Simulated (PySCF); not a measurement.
Gas-phase reaction: 4 CHCl2F = 2 CHF2 + 4 Cl2 + C2H2 (acetylene)

Computed with PySCF (xtb for GFN2) and rigid-rotor harmonic-oscillator thermochemistry at 1 bar. † marks an energy on the PBE0/def2-TZVP geometry and frequencies; other levels use their own. CCSD(T) freezes the core. 6-31G* has spherical d functions here. Open shells (unrestricted): CHF2 (multiplicity 2); the rest are closed-shell singlets. GFN2 has no spin-polarisation term. B3LYP is the form with VWN-RPA correlation. CHF2: computed as isolated molecules; such fragments, hydroxides, amides, oligomers or adducts are transient or little studied in the gas. CCSD(T) isn't extrapolated to the basis-set limit; its ΔH°(298 K) is 917.4 kJ in def2-SVP and 890.2 kJ in def2-TZVPP. The harmonic model lacks anharmonicity and excited electronic states, which grow with temperature; levels with a mode under 35 cm⁻¹ are left out.

ΔH° and ΔS° at 298 K: B3LYP/6-31G* 906 kJ, 434 J/K; CCSD(T)/def2-SVP† 917 kJ, 432 J/K; CCSD(T)/def2-TZVPP† 890 kJ, 432 J/K; GFN2-xTB 751 kJ, 425 J/K; HF/6-31G* 814 kJ, 437 J/K; PBE0/def2-TZVP 900 kJ, 432 J/K.

Task: With the heat capacities included, give log10 K (1 bar) at 500, 1000, 1200, 1800, 2500 K from B3LYP/6-31G*, CCSD(T)/def2-SVP†, CCSD(T)/def2-TZVPP†, GFN2-xTB, HF/6-31G*, PBE0/def2-TZVP.

Result: 
```csv
T (K),B3LYP/6-31G*,CCSD(T)/def2-SVP†,CCSD(T)/def2-TZVPP†,GFN2-xTB,HF/6-31G*,PBE0/def2-TZVP
500,-71.9,-73.2,-70.4,-56.2,-62.1,-71.4
1000,-24.6,-25.3,-23.9,-17.1,-19.6,-24.4
1200,-16.8,-17.4,-16.2,-10.7,-12.5,-16.7
1800,-3.9,-4.4,-3.6,-0.1,-0.9,-3.9
2500,3.2,2.8,3.4,5.6,5.5,3.2
```
